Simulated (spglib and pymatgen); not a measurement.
An unreduced description of a crystal follows.

```
CELL_PARAMETERS angstrom
     -2.47390    -4.81487     9.12085
     -1.10185     8.74483   -12.11683
     -2.49283    -4.73654     3.02166
ATOMIC_POSITIONS crystal
  Ba 0.02483 0.69519 0.61640
  Ba 0.02483 0.19149 0.60440
  Ir 0.02483 0.44334 0.61040
  La 0.02483 0.94334 0.61040
  O  0.02483 0.67183 0.10998
  O  0.48595 0.69628 0.19676
  O  0.56371 0.23516 0.65788
  O  0.56371 0.19040 0.02404
  O  0.02483 0.21485 0.11082
  O  0.48595 0.65152 0.56292
```

Task: Determine the space group and list the independent atoms.

Result: Monoclinic, point group 2/m, Pearson symbol mS20; the primitive cell holds 10 atoms. Sites, in one of the equivalent choices of origin:

Space group C2/m (No. 12); a = 10.5693 Å, b = 6.0923 Å, c = 6.1465 Å, α = 90.00°, β = 125.26°, γ = 90.00°

| atom | site | symmetry | x | y | z |
|---|---|---|---|---|---|
| Ba | 4i | m | 0.2518 | 0.0000 | 0.2541 |
| La | 2b | 2/m | 0.0000 | 0.5000 | 0.0000 |
| Ir | 2c | 2/m | 0.5000 | 0.5000 | 0.5000 |
| O | 4i | m | 0.2285 | 0.0000 | 0.7711 |
| O | 8j | 1 | 0.0224 | 0.2306 | 0.2945 |

The structure is the DFT-relaxed one (GGA, GGA+U or r2SCAN) of Materials Project entry mp-15889. Analysis: spglib and pymatgen, 0.01 Å.
